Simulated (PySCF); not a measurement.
Gas-phase reaction: AlH(CH₃)₂ + 5 CHF → Al(CH₃)F₂ + 3 CH₂CHF

Computed with PySCF and rigid-rotor harmonic-oscillator thermochemistry at 1 bar. † marks an energy on the PBE0/def2-TZVP geometry and frequencies; other levels use their own. All species are closed-shell singlets. AlH(CH₃)₂, CHF, Al(CH₃)F₂: computed as isolated molecules; such fragments, hydroxides, amides, oligomers or adducts are transient or little studied in the gas.

PBE/def2-SVP gives ΔH°(298 K) = -2047 kJ.

Task: What do r2SCAN/def2-TZVP†, LDA/def2-TZVP†, M06-2X/def2-TZVP† give?

Result: r2SCAN/def2-TZVP†: -2080 kJ; LDA/def2-TZVP†: -2210 kJ; M06-2X/def2-TZVP†: -2017 kJ. For scale, ΔH°(298 K) is -2047 kJ at this level, -1968 kJ at ωB97M-V/def2-TZVP†, and runs from -2210 to -1827 kJ over the 19 levels computed († marks an energy on the PBE0/def2-TZVP geometry).
